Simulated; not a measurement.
diethyl selenide (C₄H₁₀Se), singlet, at a GFN2-xTB geometry; HF/6-31G.

The program was given this input:
Input for the program:
```yaml
crystal:
  periodic: [false, false, false]
  atoms:
    - {symbol: C, position_ang: [2.62892039, 0.23995088, -0.51478422]}
    - {symbol: C, position_ang: [1.16401912, 0.57806850, -0.70732806]}
    - {symbol: Se, position_ang: [0.02879009, -0.45852966, 0.54022977]}
    - {symbol: C, position_ang: [-1.64661099, 0.55551763, 0.29044847]}
    - {symbol: C, position_ang: [-2.27190143, 0.36080923, -1.07626607]}
    - {symbol: H, position_ang: [2.94412614, 0.47055598, 0.50108124]}
    - {symbol: H, position_ang: [2.80360625, -0.81927688, -0.69543420]}
    - {symbol: H, position_ang: [3.23817379, 0.81636807, -1.20901691]}
    - {symbol: H, position_ang: [0.96930729, 1.63217152, -0.50031535]}
    - {symbol: H, position_ang: [0.83921483, 0.34076194, -1.72181483]}
    - {symbol: H, position_ang: [-1.40987483, 1.60456133, 0.47919061]}
    - {symbol: H, position_ang: [-2.30937647, 0.19595360, 1.07908233]}
    - {symbol: H, position_ang: [-2.46853572, -0.69337127, -1.25921341]}
    - {symbol: H, position_ang: [-1.61788681, 0.73245917, -1.86215767]}
    - {symbol: H, position_ang: [-3.21417997, 0.90374736, -1.13163449]}
basis:
  gaussian:
    orbitals: 6-31G
hamiltonian:
  xc: hf
output: {forces: true}
```

What the program printed (banner, timings and long lists left out):

```
Functional definition: HF
1078 factors; integrals over basis functions are off by at most 2.2e-4 eV
mean field evaluation 1: about -69569.6770 eV, gradient 2.4e1 eV
mean field evaluation 2: about -69569.8284 eV, gradient 2.4e1 eV
mean field evaluation 4: about -69571.5904 eV, gradient 2.3e0 eV
mean field evaluation 8: about -69571.6064 eV, gradient 3.0e-4 eV
mean field -69571.60638307 eV, -2556.7093772494 hartree, gradient 9.6e-6 eV, S^2 0.000000; 0 other end points of the search recorded, 0 dependent functions left out
the calculation of the forces begins
reference -69571.60638307 eV, -2556.7093772494 hartree; 34, 34 occupied and 51, 51 virtual orbitals, 1078 factors
Total energy: -69571.60638307 eV, -2556.7093772494 hartree
Atom 0 at     2.628920     0.239951    -0.514784 Å, force     0.194882    -0.098642     0.129247 eV/Å
Atom 1 at     1.164019     0.578068    -0.707328 Å, force    -0.405035     0.350291    -0.431732 eV/Å
Atom 2 at     0.028790    -0.458530     0.540230 Å, force     0.160171    -0.288838     0.288844 eV/Å
Atom 3 at    -1.646611     0.555518     0.290448 Å, force    -0.113791     0.261845     0.394831 eV/Å
Atom 4 at    -2.271901     0.360809    -1.076266 Å, force    -0.157225    -0.029129    -0.188054 eV/Å
Atom 5 at     2.944126     0.470556     0.501081 Å, force     0.054886    -0.057158    -0.222179 eV/Å
Atom 6 at     2.803606    -0.819277    -0.695434 Å, force     0.099619     0.204462     0.024440 eV/Å
Atom 7 at     3.238174     0.816368    -1.209017 Å, force    -0.024955    -0.136157     0.125410 eV/Å
Atom 8 at     0.969307     1.632172    -0.500315 Å, force     0.112714    -0.343676    -0.176960 eV/Å
Atom 9 at     0.839215     0.340762    -1.721815 Å, force     0.163785     0.218223     0.367799 eV/Å
Atom 10 at    -1.409875     1.604561     0.479191 Å, force    -0.217028    -0.360222     0.014989 eV/Å
Atom 11 at    -2.309376     0.195954     1.079082 Å, force     0.224334     0.223066    -0.228015 eV/Å
Atom 12 at    -2.468536    -0.693371    -1.259213 Å, force     0.006749     0.218924    -0.058057 eV/Å
Atom 13 at    -1.617887     0.732459    -1.862158 Å, force    -0.196749    -0.092295     0.053179 eV/Å
Atom 14 at    -3.214180     0.903747    -1.131634 Å, force     0.097643    -0.070694    -0.093744 eV/Å
Dipole moment:    -0.076892     0.318491    -0.251911 e Å
```
